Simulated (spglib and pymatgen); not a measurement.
## Y5Ir3 in P4/ncc

Space group P4/ncc, origin choice 1 (No. 130); a = b = 10.880 Å, c = 6.390 Å, α = β = γ = 90.00°

| atom | site | symmetry | x | y | z |
|---|---|---|---|---|---|
| Y | 16g | 1 | 0.2081 | 0.4119 | 0.1162 |
| Y | 4b | -4.. | 0.0000 | 0.0000 | 0.0000 |
| Ir | 8f | ..2 | 0.1534 | 0.1534 | 0.2500 |
| Ir | 4c | 4.. | 0.5000 | 0.0000 | 0.1304 |

### Question
What layers does a cut along (110) meet, and what is the surface unit cell?

### Answer
Surface mesh 6.390 Å × 15.387 Å, angle 90.0°, area 98.32 Å². The stacking repeats (up to a lateral shift) every 7.694 Å. Layers (atoms within 0.1 Å grouped), per mesh:

```tsv
layer	height (Å)	atoms	gap to next (Å)
1	0.00	Ir4 Y4	1.57
2	1.57	Y4	0.79
3	2.36	Ir2	0.56
4	2.92	Y4	0.92
5	3.85	Ir4	0.92
6	4.77	Y4	0.56
7	5.33	Ir2	0.79
8	6.13	Y4	1.57
```

Coordinates from mp-1198712 of the Materials Project (computed, not measured). (spglib and pymatgen; tolerance 0.01 Å.)
